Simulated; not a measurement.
CH3ClGe, SMILES `[CH3][Ge][Cl]` (excited triplet) (charge 0, multiplicity 3). This triplet is an excited state, 1.79 eV above the relaxed singlet at the level frozen-core CCSD(T)/cc-pVTZ // B3LYP-D3(BJ)/def2-TZVP.

Level of theory: frozen-core fic-MRCISD+Q@CASSCF(6e,6o)/cc-pVTZ // B3LYP-D3(BJ)/def2-TZVP run with an electronic-structure code.

Input for the program:
```yaml
crystal:
  periodic: [false, false, false]
  atoms:
    - { symbol: C, position_ang: [-0.74163, -0.015184, -0.007002] }
    - { symbol: Ge, position_ang: [1.051841, 0.943892, 0.084101] }
    - { symbol: Cl, position_ang: [2.75318, -0.43896, -0.01355] }
    - { symbol: H, position_ang: [-0.781673, -0.687991, 0.845983] }
    - { symbol: H, position_ang: [-1.516391, 0.744744, 0.045641] }
    - { symbol: H, position_ang: [-0.765328, -0.546503, -0.955172] }
basis:
  gaussian: { orbitals: cc-pVTZ }
correlation:
  method: fic_mrcisd_q
  active_space: { window: { electrons: 6, orbitals: 6 } }
magnetization:
  spin_polarized: false
  initial_magnetization: 2
```

Output:

```
Functional definition: HF
880 factors; integrals over basis functions are off by at most 1.0e-3 eV
mean field evaluation 1: about -70054.8805 eV, gradient 2.1e1 eV
mean field evaluation 2: about -70054.8884 eV, gradient 2.1e1 eV
mean field evaluation 4: about -70056.7216 eV, gradient 3.2e0 eV
mean field evaluation 8: about -70056.8295 eV, gradient 1.7e-1 eV
mean field -70056.82996266 eV, -2574.5410149029 hartree, gradient 3.0e-6 eV, S^2 2.000000; 0 other end points of the search recorded, 0 dependent functions left out
reference -70056.82996266 eV, -2574.5410149029 hartree; 30, 28 occupied and 119, 121 virtual orbitals, 880 factors
state -70057.83328361 eV, -2574.5778862676 hartree
contracted CI cycle   1: correlation 0.00000000 eV, 0.0000000000 hartree, residual 3.68e1 eV
contracted CI cycle   2: correlation -12.00051303 eV, -0.4410107197 hartree, residual 5.60e0 eV
contracted CI cycle   3: correlation -12.32613129 eV, -0.4529769700 hartree, residual 1.21e0 eV
contracted CI cycle   4: correlation -12.34142818 eV, -0.4535391204 hartree, residual 2.91e-1 eV
contracted CI cycle   5: correlation -12.34241145 eV, -0.4535752549 hartree, residual 7.05e-2 eV
contracted CI cycle   6: correlation -12.34246652 eV, -0.4535772786 hartree, residual 2.00e-2 eV
contracted CI cycle   7: correlation -12.34247082 eV, -0.4535774366 hartree, residual 5.93e-3 eV
contracted CI cycle   8: correlation -12.34247119 eV, -0.4535774503 hartree, residual 1.73e-3 eV
state -70057.83328361 eV, -2574.5778862676 hartree; corrected -70071.96138086 eV, -2575.0970842652 hartree
Total energy: -70071.96138086 eV, -2575.0970842652 hartree
```
